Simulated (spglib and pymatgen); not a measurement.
**Tm2B6Rh: one structure**

```cif
data_B24Rh4Tm8
_chemical_formula_sum 'Tm8 B24 Rh4'
_space_group_name_H-M_alt 'Pbam'
_space_group_IT_number 55
_space_group_name_Hall '-P 2 2ab'
_cell_length_a 9.08656
_cell_length_b 11.40940
_cell_length_c 3.60508
_cell_angle_alpha 90.000
_cell_angle_beta 90.000
_cell_angle_gamma 90.000
loop_
_space_group_symop_operation_xyz
  'x, y, z'
  '-x, -y, -z'
  '-x, -y, z'
  'x, y, -z'
  'x+1/2, -y+1/2, -z'
  '-x+1/2, y+1/2, z'
  '-x+1/2, y+1/2, -z'
  'x+1/2, -y+1/2, z'
loop_
_atom_site_label
_atom_site_type_symbol
_atom_site_symmetry_multiplicity
_atom_site_Wyckoff_symbol
_atom_site_fract_x
_atom_site_fract_y
_atom_site_fract_z
_atom_site_occupancy
Tm1 Tm 4 h 0.32220 0.41370 0.50000 1
Tm2 Tm 4 h 0.44440 0.12630 0.50000 1
B1 B 4 g 0.10980 0.47000 0.00000 1
B2 B 4 g 0.13330 0.31610 0.00000 1
B3 B 4 g 0.05330 0.06560 0.00000 1
B4 B 4 g 0.48230 0.28740 0.00000 1
B5 B 4 g 0.24950 0.07940 0.00000 1
B6 B 4 g 0.29450 0.23590 0.00000 1
Rh1 Rh 4 h 0.13970 0.17910 0.50000 1
```

Compute the powder pattern for Cu Kα radiation (λ = 1.54184 Å).

Simulated powder pattern, Cu Kα, λ = 1.54184 Å (kinematic, ideal powder, no thermal factors, no anomalous dispersion; the 30 strongest lines at most, above 1 %, up to 2θ = 90°):

```tsv
2θ (°)	d (Å)	I/Imax (%)	hkl
24.70	3.605	100	(001)
30.54	2.927	41	(310)
30.66	2.916	38	(230)
31.36	2.852	27	(040)
32.91	2.721	25	(140)
33.50	2.675	27	(320)
37.98	2.369	10	(330)
39.66	2.273	50	(311)
39.76	2.267	46	(231)
40.32	2.237	34	(041)
41.58	2.172	32	(141)
42.06	2.148	34	(321)
45.83	1.980	14	(331)
50.64	1.803	23	(002)
52.87	1.732	7.1	(520)
57.22	1.610	7.0	(450)
59.20	1.561	7.6	(521)
60.30	1.535	12	(312)
60.33	1.534	8.4	(270)
60.37	1.533	11	(232)
60.79	1.524	8.6	(042)
61.73	1.503	8.3	(142)
61.80	1.501	5.8	(610)
62.09	1.495	9.2	(322)
63.26	1.470	8.2	(451)
63.47	1.466	5.6	(171)
66.20	1.412	9.8	(271)
67.60	1.386	6.8	(611)
77.30	1.234	5.9	(561)
82.58	1.168	6.9	(272)
```

Coordinates from mp-1208020 of the Materials Project (computed, not measured). Worked out with spglib and pymatgen to 0.01 Å.
